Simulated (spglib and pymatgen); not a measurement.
Space group Pnma (No. 62); a = 5.666 Å, b = 7.544 Å, c = 5.253 Å, α = β = γ = 90.00°

```tsv
atom	site	symmetry	x	y	z
Dy	4c	.m.	0.0707	0.7500	0.0199
V	4b	-1	0.0000	0.0000	0.5000
O	8d	1	0.1902	0.0570	0.8056
O	4c	.m.	0.0438	0.2500	0.3851
```

Q: Do the factor-group analysis of the Γ-point phonons.

A: Point group mmm, 20 atoms in the primitive cell, 60 modes. Γ = 7Ag + 5B1g + 7B2g + 5B3g + 8Au + 10B1u + 8B2u + 10B3u. Acoustic: B1u + B2u + B3u. IR active: 9B1u + 7B2u + 9B3u. Raman active: 7Ag + 5B1g + 7B2g + 5B3g. Silent: 8Au. (Labels as in phonopy's character tables, standard setting.)

Coordinates from mp-22789 of the Materials Project (computed, not measured). Worked out with spglib and pymatgen to 0.01 Å.
